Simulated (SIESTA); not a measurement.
SIESTA 5.4.2, DFT, PBE, numerical atomic orbitals DZP, PseudoDojo PBE standard norm-conserving (rewritten from UPF to PSML): diamond-structure Si, atoms displaced (Si96), 96 atoms. Basis and mesh were picked for this test and aren't claimed converged.

```text
SystemLabel siesta
NumberOfAtoms 96
NumberOfSpecies 1
%block ChemicalSpeciesLabel
  1 14 Si
%endblock ChemicalSpeciesLabel
LatticeConstant 1.0 Ang
%block LatticeVectors
    16.293000000    0.000000000    0.000000000
     0.000000000   10.862000000    0.000000000
     0.000000000    0.000000000   10.862000000
%endblock LatticeVectors
AtomicCoordinatesFormat Fractional
%block AtomicCoordinatesAndAtomicSpecies
     0.000151000    0.995940000    0.001986000 1
     0.081638000    0.122001000    0.123527000 1
     0.000103000    0.251184000    0.248843000 1
     0.081551000    0.371792000    0.374495000 1
... (89 lines of coordinates left out) ...
     0.916783000    0.624976000    0.873723000 1
     0.831910000    0.746484000    0.504010000 1
     0.917770000    0.873287000    0.626091000 1
%endblock AtomicCoordinatesAndAtomicSpecies
XC.functional GGA
XC.authors PBE
PAO.BasisSize DZP
PAO.EnergyShift 0.01 Ry
MeshCutoff 300 Ry
%block kgrid.MonkhorstPack
  1 0 0 0.0
  0 1 0 0.0
  0 0 1 0.0
%endblock kgrid.MonkhorstPack
ElectronicTemperature 300 K
MaxSCFIterations 200
SCF.Mixer.Method Pulay
SCF.Mixer.Weight 0.25
SCF.Mixer.History 6
SCF.DM.Tolerance 1.0E-04
WriteForces true
UseTreeTimer true
Diag.ParallelOverK false
```

The program reports k-points: 1, basis orbitals: 1248, electrons: 384, real-space mesh: 180×120×120.

Machine: one whole node, AMD EPYC (Zen 5), 96 cores on 1 socket, no SMT, 12 L3 cache groups.

Each set of copies ran two to five times on the otherwise empty node; times are medians from launch to the last exit. Unless noted, each process is bound to its own block of adjacent cores. Build: conda-forge: Open MPI, OpenBLAS, ScaLAPACK, ELSI, no OpenMP. Other compilers and libraries give other times. Scratch files lie in a memory file system.

Ways to fill 96 cores (the node offers 329 GiB):
- 12 copies of 8 ranks
- 96 ranks
- 3 copies of 32 ranks
- 4 copies of 24 ranks
- 2 copies of 48 ranks
- 6 copies of 16 ranks

Problem. Which packing maximises jobs per hour, and what does it cost in the time of one job?

Solution. 6 copies of 16 ranks: 1100 jobs an hour; within 8 % of it: 12 copies of 8 ranks; 4 copies of 24 ranks. At the low end 96 ranks gives 510. One job is done soonest with 96 ranks (7.0 s against 19 s). Alone on the node, 16 ranks takes 13 s; beside 5 other copies 19 s.

```csv
way,time till all copies end,jobs an hour,"memory in all, scratch files included"
6 copies of 16 ranks,19 s,1100,23 GiB
12 copies of 8 ranks,39 s,1100,33 GiB
4 copies of 24 ranks,14 s,1000,19 GiB
3 copies of 32 ranks,11 s,970,17 GiB
2 copies of 48 ranks,9.0 s,800,16 GiB
96 ranks,7.0 s,510,14 GiB
```

3 planned settings were not run, for want of time.
